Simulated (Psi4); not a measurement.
H2Al (SMILES [AlH2]), doublet, geometry from GFN2-xTB (such geometries of metal compounds can be far from the true shape) (the spin is typed, not shown lowest); Psi4 with BLYP/6-31G*.

The Psi4 input:
```
memory 2 GB

molecule mol {
0 2
  Al    0.091512    0.021676    0.062066
  H    -0.320723   -1.446108   -0.351746
  H    -0.868929    1.164323   -0.455117
}

set basis 6-31g*
set reference uks

energy('blyp')
print_variables()
```

It wrote (shortened):

```
   => Loading Basis Set <=

    Name: 6-31G*
    Role: ORBITAL
    Keyword: BASIS

         ---------------------------------------------------------
                                   SCF
               by Justin Turney, Rob Parrish, Andy Simmonett
                          and Daniel G. A. Smith
                              UKS Reference
         ---------------------------------------------------------

  ==> Geometry <==

    Molecular point group: cs
    Full point group: Cs

    Geometry (in Angstrom), charge = 0, multiplicity = 2:

       Center              X                  Y                   Z               Mass
    ------------   -----------------  -----------------  -----------------  -----------------
         AL           0.057639180639     0.011338326039     0.000000000000    26.981538530000
         H           -0.513947249463    -1.461365612351     0.000000000000     1.007825032230
         H           -1.029171569287     1.157815421503     0.000000000000     1.007825032230

  Running in cs symmetry.

  Rotational constants: A =     12.58534  B =      4.69485  C =      3.41931 [cm^-1]
  Rotational constants: A = 377299.14206  B = 140748.15939  C = 102508.32238 [MHz]
  Nuclear repulsion =    8.907671591504966

  Charge       = 0
  Multiplicity = 2
  Electrons    = 15
  Nalpha       = 8
  Nbeta        = 7

  ==> Algorithm <==

  SCF Algorithm Type is DF.
  DIIS enabled.
  MOM disabled.
  Fractional occupation disabled.
  Guess Type is SAD.
  Energy threshold   = 1.00e-06
  Density threshold  = 1.00e-06
  Integral threshold = 1.00e-12

  ==> Primary Basis <==

  Basis Set: 6-31G*
    Blend: 6-31G*
    Number of shells: 12
    Number of basis functions: 23
    Number of Cartesian functions: 23
    Spherical Harmonics?: false
    Max angular momentum: 2

  ==> DFT Potential <==

   => LibXC <=

    Version 7.1.2
    S. Lehtola, C. Steigemann, M. J. T. Oliveira, and M. A. L. Marques,  SoftwareX 7, 1–5 (2018) (10.1016/j.softx.2017.11.002)

   => Composite Functional: BLYP <=

    BLYP GGA Exchange-Correlation Functional

    P.J. Stephens et. al., J. Phys. Chem., 98, 11623-11627, 1994
    B. Miehlich et. al., Chem. Phys. Lett., 157(3), 200-206 1989

    Deriv               =              1
    GGA                 =           TRUE
    Meta                =          FALSE

    Exchange Hybrid     =          FALSE
    MP2 Hybrid          =          FALSE

   => Exchange Functionals <=

    1.0000     XC_GGA_X_B88

   => Correlation Functionals <=

    1.0000     XC_GGA_C_LYP

   => LibXC Density Thresholds  <==

    XC_GGA_C_LYP:  1.00E-14
    XC_GGA_X_B88:  1.00E-15

   => Molecular Quadrature <=

    Radial Scheme          =       TREUTLER
    Pruning Scheme         =           NONE
    Nuclear Scheme         =       TREUTLER

    Blocking Scheme        =         OCTREE
    BS radius alpha        =              1
    Pruning alpha          =              1
    Radial Points          =             75
    Spherical Points       =            302
    Total Points           =          65731
    Total Blocks           =            562
    Max Points             =            256
    Max Functions          =             23
    Weights Tolerance      =       1.00E-15

   => Loading Basis Set <=

    Name: (6-31G* AUX)
    Role: JKFIT
    Keyword: DF_BASIS_SCF

  ==> Integral Setup <==

  SCF_SUBTYPE=INCORE selected. In-core MEM_DF algorithm will be used.
  Using in-core AOs.

  ==> MemDFJK: Density-Fitted J/K Matrices <==

    J tasked:                   Yes
    K tasked:                    No
    wK tasked:                   No
    Algorithm:                 Core
    Schwarz Cutoff:           1E-12
    Mask sparsity (%):       0.0000
    Fitting Condition:        1E-10

   => Auxiliary Basis Set <=

  Basis Set: (6-31G* AUX)
    Blend: CC-PVDZ-JKFIT
    Number of shells: 54
    Number of basis functions: 180
    Number of Cartesian functions: 180
    Spherical Harmonics?: false
    Max angular momentum: 3

  Minimum eigenvalue in the overlap matrix is 1.0773114170E-02.
  Reciprocal condition number of the overlap matrix is 2.4715998090E-03.
    Using symmetric orthogonalization.

  ==> Pre-Iterations <==

  SCF Guess: Superposition of Atomic Densities via on-the-fly atomic UHF (no occupation information).

   -------------------------
    Irrep   Nso     Nmo
   -------------------------
     A'        18      18
     A"         5       5
   -------------------------
    Total      23      23
   -------------------------

  ==> Iterations <==

                           Total Energy        Delta E     RMS |[F,P]|

   @DF-UKS iter SAD:  -243.21139199369432   -2.43211e+02   0.00000e+00
   @DF-UKS iter   1:  -243.50152494055939   -2.90133e-01   9.75525e-03 ADIIS/DIIS
   @DF-UKS iter   2:  -243.52467251098966   -2.31476e-02   5.58541e-03 ADIIS/DIIS
   @DF-UKS iter   3:  -243.53745833989785   -1.27858e-02   9.13288e-04 ADIIS/DIIS
   @DF-UKS iter   4:  -243.53780138460172   -3.43045e-04   1.48858e-04 ADIIS/DIIS
   @DF-UKS iter   5:  -243.53780888983746   -7.50524e-06   1.97773e-05 DIIS
   @DF-UKS iter   6:  -243.53780903758789   -1.47750e-07   2.38569e-06 DIIS
   @DF-UKS iter   7:  -243.53780904108180   -3.49391e-09   4.11873e-07 DIIS
  Energy and wave function converged.

  ==> Post-Iterations <==

   Electrons on quadrature grid:
      Nalpha   =    8.0000002910 ; deviation = 2.910e-07
      Nbeta    =    7.0000001757 ; deviation = 1.757e-07
      Ntotal   =   15.0000004667 ; deviation = 4.667e-07

   @Spin Contamination Metric:   7.885458143E-04
   @S^2 Expected:                7.500000000E-01
   @S^2 Observed:                7.507885458E-01
   @S   Expected:                5.000000000E-01
   @S   Observed:                5.000000000E-01

    Orbital Energies [Eh]
    ---------------------

    Alpha Occupied:

       1Ap   -55.465472     2Ap    -3.944162     1App   -2.559266
       3Ap    -2.553744     4Ap    -2.549969     5Ap    -0.363985
       6Ap    -0.267257     7Ap    -0.162978

    Alpha Virtual:

       2App   -0.095411     8Ap     0.040418     9Ap     0.055300
      10Ap     0.093228    11Ap     0.165385    12Ap     0.166179
       3App    0.167069    13Ap     0.413713     4App    0.415413
       5App    0.419194    14Ap     0.537243    15Ap     0.542325
      16Ap     0.917692    17Ap     1.015540    18Ap     1.987629

    Beta Occupied:

       1Ap   -55.463561     2Ap    -3.941766     1App   -2.557468
       3Ap    -2.548885     4Ap    -2.548373     5Ap    -0.350741
       6Ap    -0.256932

    Beta Virtual:

       7Ap    -0.111741     2App   -0.081011     8Ap     0.054983
       9Ap     0.062746    10Ap     0.102472     3App    0.175590
      11Ap     0.179209    12Ap     0.188559     4App    0.428483
       5App    0.454656    13Ap     0.455619    14Ap     0.549856
      15Ap     0.564571    16Ap     0.934911    17Ap     1.033702
      18Ap     2.002162

    Final Occupation by Irrep:
             Ap   App
    DOCC [     6,    1 ]
    SOCC [     1,    0 ]
    NA   [     7,    1 ]
    NB   [     6,    1 ]

  @DF-UKS Final Energy:  -243.53780904108180

   => Energetics <=

    Nuclear Repulsion Energy =              8.9076715915049665
    One-Electron Energy =                -355.5472911399754139
    Two-Electron Energy =                 122.4268229927294271
    DFT Exchange-Correlation Energy =     -19.3250124853408103
    Empirical Dispersion Energy =           0.0000000000000000
    VV10 Nonlocal Energy =                  0.0000000000000000
    Total Energy =                       -243.5378090410818004

  UHF NO Occupations:
  HONO-2 :    5 Ap 1.9999333
  HONO-1 :    6 Ap 1.9996732
  HONO-0 :    7 Ap 1.0000000
  LUNO+0 :    8 Ap 0.0003268
  LUNO+1 :    9 Ap 0.0000667
  LUNO+2 :    2App 0.0000005
  LUNO+3 :   10 Ap 0.0000002

Computation Completed

Properties will be evaluated at   0.000000,   0.000000,   0.000000 [a0]

Properties computed using the SCF density matrix

 Multipole Moments:

 ------------------------------------------------------------------------------------
     Multipole            Electronic (a.u.)      Nuclear  (a.u.)        Total (a.u.)
 ------------------------------------------------------------------------------------

 L = 1.  Multiply by 2.5417464519 to convert [e a0] to [Debye]
 Dipole X            :          1.6620181           -1.5000825            0.1619357
 Dipole Y            :          0.3269393           -0.2950844            0.0318548
 Dipole Z            :          0.0000000            0.0000000            0.0000000
 Magnitude           :                                                    0.1650390

 ------------------------------------------------------------------------------------

  Variable Map:
  ----------------------------------------------------------------------------
  "CURRENT ENERGY"              =>    -243.537809041082
  "CURRENT REFERENCE ENERGY"    =>    -243.537809041082
  "DD SOLVATION ENERGY"         =>       0.000000000000
  "DFT FUNCTIONAL TOTAL ENERGY" =>    -243.537809041082
  "DFT TOTAL ENERGY"            =>    -243.537809041082
  "DFT VV10 ENERGY"             =>       0.000000000000
  "DFT XC ENERGY"               =>     -19.325012485341
  "GRID ELECTRONS ALPHA"        =>       8.000000290963
  "GRID ELECTRONS BETA"         =>       7.000000175691
  "GRID ELECTRONS TOTAL"        =>      15.000000466654
  "NUCLEAR REPULSION ENERGY"    =>       8.907671591505
  "ONE-ELECTRON ENERGY"         =>    -355.547291139975
  "PCM POLARIZATION ENERGY"     =>       0.000000000000
  "PE ENERGY"                   =>       0.000000000000
  "SCF ITERATION ENERGY"        =>    -243.537809041082
  "SCF ITERATIONS"              =>       7.000000000000
  "SCF TOTAL ENERGY"            =>    -243.537809041082
  "TWO-ELECTRON ENERGY"         =>     122.426822992729
  "XC GRID RADIAL POINTS"       =>      75.000000000000
  "XC GRID SPHERICAL POINTS"    =>     302.000000000000
  "XC GRID TOTAL POINTS"        =>   65731.000000000000

  Array Variable Map:
  ----------------------------------------------------------------------------
  "CURRENT DIPOLE"              =>       0.161935653286 ... 0.000000000000 1 by 3
  "SCF DIPOLE"                  =>       0.161935653286 ... 0.000000000000 1 by 3
  "SCF TOTAL ENERGIES"          =>    -243.211391993694 ... -243.537809041082 1 by 8
```
